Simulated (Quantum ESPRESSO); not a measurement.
```xyz
12
Lattice="4.0043 -4.3356 0.0000 4.0043 4.3356 0.0000 0.0000 0.0000 4.7257" Properties=species:S:1:pos:R:3 pbc="T T T"
Si     6.5067    -1.3890     1.7270
Si     1.5019     1.3890     4.0898
Si     6.5067     1.3890     2.9987
Si     1.5019    -1.3890     0.6359
O      2.4727    -1.7989     1.8590
O      5.5360     1.7989     4.2219
O      2.4727     1.7989     2.8667
O      5.5360    -1.7989     0.5038
O      2.0191     0.0000     0.0000
O      5.9895     0.0000     2.3628
O      4.0043     3.1228     1.1814
O      4.0043    -3.1228     3.5443
```
The cell comes from the Materials Project (a computed structure). It is SiO2 in C222₁; whether this form has been observed was not checked. Stability against distortions was not tested. Forces on the atoms reach 0.18 eV/Å at this level.

A lattice sum over point charges, one formal value an element (Si +4, O -2), with no Sternheimer factor, costs far less than a self-consistent run. Taken along the main axis of each site's self-consistent tensor, it gives:

```tsv
site	V along that axis, point charges (a.u.)
Si (atoms 1, 2, 3, 4)	-0.025
O1 (atoms 5, 6, 7, 8)	0.386
O2 (atoms 9, 10)	0.412
O3 (atoms 11, 12)	0.480
```

### Question
How do the values of the PAW reconstruction of the field gradient on a scalar-relativistic PBE ground state (a modified build of Quantum ESPRESSO, JTH datasets) compare?

### Answer
```tsv
site	Vzz, PAW (a.u.)	PAW over point charges
Si	0.119	-4.7
O1	0.892	2.3
O2	0.929	2.3
O3	0.997	2.1
```
Along that axis the sign differs on Si.  Cores are frozen. Against all-electron runs on small test molecules, this scheme's |Vzz| missed by −6 % on Si, −2 to +6 % on O.
